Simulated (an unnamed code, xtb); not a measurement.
One start relaxed at several levels (xtb for GFN2-xTB, else the unnamed code in def2-TZVP; the unnamed code runs restricted): [Ga(Me)2(NH3)]+ (intended: bonds 2 C–Ga, 6 C–H, 1 Ga–N, 3 H–N), every atom displaced at random, sigma 0.10 A.

```xyz
13

Ga    -0.5491     0.1169     0.1991
C     -1.5119     0.6118    -1.4836
H     -0.8561     1.3224    -2.0632
H     -2.5159     1.0228    -1.3004
H     -1.5528    -0.1107    -2.1647
C     -0.0676     0.0716     2.2038
H      0.7741    -0.7516     2.2295
H     -0.9776    -0.4629     2.8073
H      0.1011     1.1137     2.6277
N      1.4481    -0.6010    -0.5877
H      1.6632    -1.5144    -0.9014
H      2.2943    -0.5996     0.0458
H      1.7501    -0.2189    -1.6124
```
Charge +1, spin multiplicity 1.

Bonds are judged by distance (1.2 times the sum of covalent radii, 1.32 for bridging hydrogen, 1.5 where pieces are held stiffly; atoms across a flat four-ring of two O, N, S or halogen bridges, and doubly bridged s-block atoms, are not joined).

```json
[
 {"level": "GFN2-xTB", "first stationary point": "minimum", "lowering from it (kcal/mol)": "0.0", "final structure": "same bonds", "point group": "C1", "C–Ga bonds (Å)": "2.036", "Ga–N bonds (Å)": "2.262", "C–H bonds (Å)": "1.093", "lowest mode (cm⁻¹)": "31", "rough cost (core-s, shared machine)": "-"},
 {"level": "PBE", "first stationary point": "minimum", "lowering from it (kcal/mol)": "0.0", "final structure": "same bonds", "point group": "C1", "C–Ga bonds (Å)": "1.943", "Ga–N bonds (Å)": "2.148", "C–H bonds (Å)": "1.097 to 1.100", "lowest mode (cm⁻¹)": "21", "rough cost (core-s, shared machine)": "500"},
 {"level": "PBE0", "first stationary point": "minimum", "lowering from it (kcal/mol)": "0.0", "final structure": "same bonds", "point group": "C1", "C–Ga bonds (Å)": "1.930 to 1.931", "Ga–N bonds (Å)": "2.113", "C–H bonds (Å)": "1.090 to 1.093", "lowest mode (cm⁻¹)": "22", "rough cost (core-s, shared machine)": "1000"}
]
```
